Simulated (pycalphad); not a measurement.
An equivalent pycalphad script:

```python
from pycalphad import Database, equilibrium, calculate, variables as v
import numpy as np
db = Database('COST507.tdb')
comps = ['V', 'ZR', 'VA']
phases = ['BCC_A2', 'HCP_A3', 'LIQUID', 'OMEGA', 'V2ZR']
eq = equilibrium(db, comps, phases, {v.X('ZR'): 0.0891, v.T: np.arange(2400, 499, -75), v.P: 101325, v.N: 1}, output=['HM', 'SM'])
```

Source of the numbers: pycalphad with the COST 507 light-alloy database (1999); pressure 1 atm. These are 1990s assessments: newer ones move some temperatures and phases. Phase fractions are per mole of atoms. Diffusion is slow at the low end, where real alloys seldom reach equilibrium.

Results at three of the temperatures:

```
T = 2175.00 K, P = 101325 Pa, N = 1 mol of atoms
G = -141673 J/mol, H = 81445 J/mol, S = 102.58 J/(mol K)  (SER reference)
chemical potentials (J/mol): V -137272, Zr -186660
phase             fraction       x(V)      x(Zr)
LIQUID              1.0000     0.9109     0.0891
```

```
T = 1575.00 K, P = 101325 Pa, N = 1 mol of atoms
G = -87387 J/mol, H = 40827 J/mol, S = 81.41 J/(mol K)  (SER reference)
chemical potentials (J/mol): V -85600, Zr -105649
phase             fraction       x(V)      x(Zr)
BCC_A2              0.9014     0.9540     0.0460
LIQUID              0.0986     0.5166     0.4834
```

```
T = 600.00 K, P = 101325 Pa, N = 1 mol of atoms
G = -22354 J/mol, H = 7592 J/mol, S = 49.91 J/(mol K)  (SER reference)
chemical potentials (J/mol): V -21527, Zr -30812
phase             fraction       x(V)      x(Zr)
BCC_A2              0.7332     0.9998   0.000228
V2ZR                0.2668     0.6667     0.3333
```

Changes of the phase set, refined by bisection:

| T (K) | phases above | phases below |
|---|---|---|
| 2074.0 | liquid | bcc + liquid |
| 1552.8 | bcc + liquid | bcc + V2ZR |

Database names, with the compositions (at.%) that they take in these runs: V2ZR: V 67 Zr 33. BCC_A2 is bcc.
